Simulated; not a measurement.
A self-consistent single point of a (100) slab of AlB2 (cut from a parent of space group no. 191; 9 atoms in the cell) with the unnamed code.

Method of the run: PBEsol, default PAW files made with PBE (plane waves; the unnamed code).

```yaml
crystal:
  lattice:
    - [3.00097, 0.00000, 0.00000]
    - [0.00000, 3.25022, 0.00000]
    - [0.00000, 0.00000, 20.93038]
  atoms:
    - { symbol: Al, position: [0.25000, 0.00000, 0.37583] }
    - { symbol: B, position: [0.75000, 0.50000, 0.33444] }
    - { symbol: B, position: [0.75000, 0.50000, 0.41722] }
    - { symbol: Al, position: [0.75000, 0.00000, 0.50000] }
    - { symbol: B, position: [0.25000, 0.50000, 0.45861] }
    - { symbol: B, position: [0.25000, 0.50000, 0.54139] }
    - { symbol: Al, position: [0.25000, 0.00000, 0.62417] }
    - { symbol: B, position: [0.75000, 0.50000, 0.58278] }
    - { symbol: B, position: [0.75000, 0.50000, 0.66556] }
```

Reference input (self-consistent single point, DFT, PBEsol, plane waves, default PAW files made with PBE): basis.ecutwfc = 30.9 Ry; kpoints.mp_grid.grid = 10 9 1; hamiltonian.xc = pbesol; hamiltonian.pseudopotentials = {kind: paw} (the program's default PAW files); scf.occupations.method = gaussian; scf.occupations.width = 0.0073 Ry. This run's input differs from it in these lines:

Input for the unnamed code:
```diff
@@ -18,3 +18,3 @@
 kpoints:
-  mp_grid: { grid: [10, 9, 1] }
+  mp_grid: { grid: [9, 9, 1] }
 hamiltonian:
```

The program printed (abridged):

```
SCF iter   1: F=—  HF=-2484.830890 eV  |F-HF|=—  |Δ(HF+E_count)|=         —  Δρ=3.54e-3  dr2=7.12e-2  ethr=1.77e-3  ⟨swp⟩=9.0  Hψ=4118  notcnv=0  defer=5
all-band conjugate gradients solve this SCF's bands
preconditioner: auto → LDOS
SCF iter   2: F=—  HF=-2484.820302 eV  |F-HF|=—  |Δ(HF+E_count)|=   1.06e-2  Δρ=1.35e-3  dr2=8.66e-3  ethr=2.64e-4  ⟨swp⟩=2.8  Hψ=1132  notcnv=0  defer=65
   [... lines left out ...]
SCF iter   4: F=—  HF=-2484.819141 eV  |F-HF|=—  |Δ(HF+E_count)|=   1.18e-4  Δρ=2.17e-4  dr2=2.00e-4  ethr=4.68e-6  ⟨swp⟩=2.6  Hψ=915  notcnv=0  defer=65
SCF iter   5: F=—  HF=-2484.819109 eV  |F-HF|=—  |Δ(HF+E_count)|=   3.23e-5  Δρ=8.74e-5  dr2=3.07e-5  ethr=7.41e-7  ⟨swp⟩=2.7  Hψ=826  notcnv=0  defer=65
SCF iter   6: F=—  HF=-2484.819175 eV  |F-HF|=—  |Δ(HF+E_count)|=   6.54e-5  Δρ=1.76e-5  dr2=1.46e-6  ethr=1.14e-7  ⟨swp⟩=2.4  Hψ=779  notcnv=0  defer=65
SCF iter   7: F=-2484.819175 eV  HF=-2484.819175 eV  |F-HF|=4.56e-8  |Δ(HF+E_count)|=   2.56e-7  Δρ=2.05e-6  dr2=1.68e-8  ethr=3.70e-10  ⟨swp⟩=13.8  Hψ=4188  notcnv=0
SCF 1 converged in 7 iterations: F = -2484.819175 eV  dr2 = 1.68e-8
Free energy (F): -2484.819175 eV
Internal energy: -2484.805612 eV  (E = F + TS)
E sigma→0 (E₀):  -2484.812394 eV
Entropy (-TS):   -0.013563 eV (-1.507 meV/atom)
Fermi energy:    0.553062 eV
--- Forces (eV/Å), atoms counted from 1 ---
  atom   1  Al     0.00000000     0.00000000    -1.77313074
  atom   2  B      0.00000000     0.00000000     1.17962829
  atom   3  B      0.00000000     0.00000000    -0.22862262
  atom   4  Al    -0.00000000     0.00000000     0.00000000
  atom   5  B      0.00000000     0.00000000     0.42412740
  atom   6  B      0.00000000     0.00000000    -0.42412740
  atom   7  Al     0.00000000     0.00000000     1.77313074
  atom   8  B      0.00000000     0.00000000     0.22862262
  atom   9  B      0.00000000     0.00000000    -1.17962829
--- Stress (GPa, compression-positive) ---
       -6.205870       0.000000       0.000000
        0.000000      -4.847966       0.000000
        0.000000       0.000000       0.862107
  P = ⅓ Tr σ = -3.3972 GPa (-33.972 kbar)
  The stress holds the Pulay correction. Without it, at fixed plane waves, as pw.x and ABINIT print it: P = -3.4756 GPa
```

The run converged in 7 iterations. Against the reference run the free energy goes up by 3.5 meV/atom and the largest force hardly changes (1.781 to 1.773 eV/Å).

The starting cell has typed, rounded lattice constants, without a prior relaxation at this level. The slab is cut from that crystal, and its faces are unrelaxed. Its lattice was rescaled by up to half a per cent. Spin polarisation is off, though cut faces can carry moments; the slab shows no gap. Forces in this geometry exceed 1 eV/Å.
